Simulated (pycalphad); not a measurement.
All values are pycalphad results on the COST 507 light-alloy database (1999) (1 atm), not direct measurements. These are 1990s assessments: newer ones move some temperatures and phases. Phase fractions are per mole of atoms.

Question: Compare equilibrium and Scheil-Gulliver solidification of Al-38.21Sn-0.2726Zn (wt.%).

Answer: Both start at the liquidus, 609 °C. In full equilibrium the last liquid goes at 228 °C (range 381 K), and at 227 °C the alloy holds fcc + bct (Sn). With no diffusion in the solid (Scheil-Gulliver, steps of 2 K) the liquid lasts to an invariant point at 197 °C (range 412 K), where the last 0.01 of it freezes; the solid then holds fcc 0.88, bct (Sn) 0.12, hcp (Zn) under 0.01.

```tsv
last step ahead of the change, T (°C)	liquid left there	liquid composition there (wt.%)	solids forming below it
609	1.00	38.2 Sn, 0.27 Zn	fcc
229	0.13	99.16 Sn, 0.40 Zn	bct (Sn) + fcc
197	0.01	91.8 Sn, 7.9 Zn	bct (Sn) + fcc + hcp (Zn)
```
Solids once formed stay as they are in this model, so peritectic reactions do not proceed; the changes are located to one step.
